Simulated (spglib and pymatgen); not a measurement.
**La3(Al2Si3)2: one structure**

Space group P-3m1 (No. 164); a = 4.1888 Å, b = 4.1888 Å, c = 18.5684 Å, α = 90.00°, β = 90.00°, γ = 120.00°

```tsv
atom	site	symmetry	x	y	z
La	2c	3m.	0.0000	0.0000	0.1134
La	1b	-3m.	0.0000	0.0000	0.5000
Al	2d	3m.	0.6667	0.3333	0.2593
Al	2d	3m.	0.3333	0.6667	0.3593
Si	2d	3m.	0.6667	0.3333	0.3956
Si	2d	3m.	0.6667	0.3333	0.0031
Si	2d	3m.	0.3333	0.6667	0.2226
```

Compute the powder pattern for neutron radiation (λ = 1.5401 Å).

Simulated powder pattern, neutron, λ = 1.5401 Å (kinematic, ideal powder, no thermal factors, coherent scattering alone; the 30 strongest lines at most, above 1 %, up to 2θ = 90°):

| 2θ (°) | d (Å) | I/Imax (%) | hkl |
|---|---|---|---|
| 26.35 | 3.379 | 24 | (0 1 -1 2)+(1 0 -1 2) |
| 28.49 | 3.130 | 66 | (0 1 -1 3)+(1 0 -1 3) |
| 31.26 | 2.858 | 12 | (0 1 -1 4)+(1 0 -1 4) |
| 34.52 | 2.595 | 93 | (0 1 -1 5)+(1 0 -1 5) |
| 38.75 | 2.321 | 22 | (0008) |
| 43.14 | 2.094 | 100 | (1 1 -2 0) |
| 46.39 | 1.955 | 24 | (1 0 -1 8)+(0 1 -1 8) |
| 49.00 | 1.857 | 4.2 | (0 0 0 10) |
| 51.26 | 1.780 | 7.3 | (2 0 -2 2)+(0 2 -2 2) |
| 52.51 | 1.741 | 22 | (2 0 -2 3)+(0 2 -2 3) |
| 54.23 | 1.689 | 4.4 | (2 0 -2 4)+(0 2 -2 4) |
| 55.53 | 1.653 | 11 | (0 1 -1 10)+(1 0 -1 10) |
| 56.39 | 1.630 | 40 | (2 0 -2 5)+(0 2 -2 5) |
| 59.37 | 1.555 | 65 | (1 1 -2 8) |
| 63.19 | 1.470 | 5.3 | (1 1 -2 9) |
| 65.20 | 1.429 | 14 | (0 2 -2 8)+(2 0 -2 8) |
| 67.31 | 1.389 | 15 | (1 1 -2 10) |
| 69.18 | 1.356 | 9.2 | (1 2 -3 2)+(2 1 -3 2) |
| 70.23 | 1.339 | 29 | (1 2 -3 3)+(2 1 -3 3) |
| 70.82 | 1.329 | 32 | (0 1 -1 13)+(1 0 -1 13) |
| 71.69 | 1.315 | 5.9 | (1 2 -3 4)+(2 1 -3 4) |
| 72.81 | 1.297 | 7.1 | (2 0 -2 10)+(0 2 -2 10) |
| 73.55 | 1.286 | 54 | (1 2 -3 5)+(2 1 -3 5) |
| 76.37 | 1.246 | 4.2 | (1 0 -1 14)+(0 1 -1 14) |
| 79.11 | 1.209 | 40 | (3 0 -3 0) |
| 81.43 | 1.181 | 21 | (2 1 -3 8)+(1 2 -3 8) |
| 82.19 | 1.172 | 11 | (1 0 -1 15)+(0 1 -1 15) |
| 86.66 | 1.122 | 25 | (2 0 -2 13)+(0 2 -2 13) |
| 88.32 | 1.105 | 12 | (1 0 -1 16)+(0 1 -1 16) |
| 88.56 | 1.103 | 12 | (1 2 -3 10)+(2 1 -3 10) |

Coordinates from mp-1211155 of the Materials Project (computed, not measured). Worked out with spglib and pymatgen to 0.01 Å.
